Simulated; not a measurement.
Input (HSE06/def2-TZVPD):

Input for the program:
```yaml
crystal:
  periodic: [false, false, false]
  atoms:
    - {symbol: O, position_ang: [0.09041697, 1.37791382, -0.18779456]}
    - {symbol: C, position_ang: [-0.00982598, -0.13004891, 0.40195624]}
    - {symbol: H, position_ang: [0.91810424, 1.83476373, 0.04877502]}
    - {symbol: H, position_ang: [-0.00181154, 0.04836753, 1.47563666]}
    - {symbol: C, position_ang: [-1.32283362, -0.63858445, -0.10532915]}
    - {symbol: C, position_ang: [1.22945583, -0.80489250, -0.09674474]}
    - {symbol: H, position_ang: [-1.33371987, -0.70917591, -1.19240562]}
    - {symbol: H, position_ang: [1.23837083, -0.87677422, -1.18375461]}
    - {symbol: H, position_ang: [-2.16546243, -0.03824823, 0.24093732]}
    - {symbol: H, position_ang: [2.14052577, -0.31882789, 0.25542016]}
    - {symbol: H, position_ang: [-1.46007508, -1.64261112, 0.30298611]}
    - {symbol: H, position_ang: [1.23250793, -1.81806075, 0.31204239]}
    - {symbol: H, position_ang: [-0.67255296, 1.93841150, 0.04342497]}
basis:
  gaussian:
    orbitals: def2-TZVPD
hamiltonian:
  xc: {name: HSE06}
total_charge: 1
output: {forces: true}
```

End of the output:

```
integrals: 0.16 GiB planned
1165 factors; their error is unknown
integrals: 0.19 GiB planned
204 factors; integrals over basis functions are off by at most 3.7e-7 eV
mean field: 1.52 GiB planned
mean field evaluation 1: about -5275.8618 eV, gradient 9.1e1 eV
mean field evaluation 2: about -5264.6931 eV, gradient 1.1e2 eV
mean field evaluation 4: about -5292.8062 eV, gradient 7.2e0 eV
mean field evaluation 8: about -5292.8730 eV, gradient 6.2e-1 eV
mean field evaluation 16: about -5292.8735 eV, gradient 2.5e-5 eV
mean field -5292.87354705 eV, -194.5095152156 hartree, gradient 2.5e-5 eV, S^2 0.000000; 0 other end points of the search recorded, 0 dependent functions left out
the calculation of the forces begins
reference -5292.87358983 eV, -194.5095167877 hartree; 17, 17 occupied and 215, 215 virtual orbitals, 1165 factors
Total energy: -5292.87358983 eV, -194.5095167877 hartree
Atom 0 at     0.090417     1.377914    -0.187795 Å, force    -0.016282    -0.245025     0.094071 eV/Å
Atom 1 at    -0.009826    -0.130049     0.401956 Å, force     0.014476     0.208545    -0.263649 eV/Å
Atom 2 at     0.918104     1.834764     0.048775 Å, force    -0.104882    -0.058252     0.008316 eV/Å
Atom 3 at    -0.001812     0.048368     1.475637 Å, force     0.000418     0.010247     0.074371 eV/Å
Atom 4 at    -1.322834    -0.638584    -0.105329 Å, force     0.172131     0.096306     0.042653 eV/Å
Atom 5 at     1.229456    -0.804893    -0.096745 Å, force    -0.158460     0.117847     0.041541 eV/Å
Atom 6 at    -1.333720    -0.709176    -1.192406 Å, force     0.001769    -0.010473    -0.044725 eV/Å
Atom 7 at     1.238371    -0.876774    -1.183755 Å, force    -0.002814    -0.010175    -0.044740 eV/Å
Atom 8 at    -2.165462    -0.038248     0.240937 Å, force    -0.034942     0.018972     0.019823 eV/Å
Atom 9 at     2.140526    -0.318828     0.255420 Å, force     0.036975     0.014286     0.020065 eV/Å
Atom 10 at    -1.460075    -1.642611     0.302986 Å, force     0.001691    -0.035722     0.021654 eV/Å
Atom 11 at     1.232508    -1.818061     0.312042 Å, force    -0.006458    -0.035191     0.021627 eV/Å
Atom 12 at    -0.672553     1.938411     0.043425 Å, force     0.096378    -0.071366     0.008993 eV/Å
Dipole moment:     0.040896     0.639545     0.231000 e Å
```

It need not be the lowest isomer of its formula.
